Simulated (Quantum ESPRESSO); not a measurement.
# Energy from pressure between two volumes: KBr (I4mm, 2 atoms in the cell)

```
KBr
1.0
    0.00000     3.28350     3.28350
    3.28350     0.00000     3.28350
    3.28350     3.28350     0.00000
K Br
1 1
Cartesian
  0.00000   0.00000   0.05000
  3.28350   3.28350   3.28350
```

Level of theory: PBE, SSSP 1.1.2 efficiency (PBE) pseudopotentials (plane waves; Quantum ESPRESSO).

Settings: ecutwfc = 120 Ry; ecutrho = 960 Ry; occupations = smearing; smearing = fd; degauss = 0.000734986 Ry; potentials = {K: K.pbe-spn-kjpaw_psl.1.0.0.UPF, Br: br_pbe_v1.4.uspp.F.UPF}; K_POINTS = automatic 3 3 3 0 0 0; conv_thr = 1e-10 Ry. This cutoff ends a ladder whose last two steps agree within 1 meV/atom.

The second cell is the first with its lattice scaled by 0.98, at the same fractional positions.

The starting cell has typed, rounded lattice constants, without a prior relaxation at this level. Its lattice was rescaled by up to half a per cent. One atom was moved a little off its site on purpose.

| cell | volume (Å³/atom) | pressure (GPa) | F less the first cell's (meV/atom) |
|---|---|---|---|
| first | 35.4006 | 1.02 | 0.00 |
| second | 33.3188 | 2.28 | ? |

Question: Estimate the energy of the second cell from the pressures, and the bulk modulus between the two volumes.

Answer: With P = −dF/dV, the trapezoid gives ΔF ≈ −(P₁ + P₂)/2 · ΔV = −(1.650 GPa) · (-2.0818 Å³) = 21.44 meV/atom (1 eV/Å³ = 160.22 GPa). The modulus at fixed fractional positions is B = −ΔP/Δln V = 21 GPa, a mean over the interval; zero pressure lies outside it, so this is not the modulus at equilibrium. P(V) is curved, so the trapezoid lies high by about |ΔV|³·B·(1 + B′)/(12·V̄²) = 0.41 meV/atom for an assumed B′ = 4, which leaves 21.03 meV/atom. The runs gave 21.07 meV/atom, a miss of 0.04 meV/atom. Cases were kept where this miss is small, so the page shows the method and is no test of it.

Left out of this page: 15 runs of the series outside the window shown, repeating another row's setting, or not comparable.
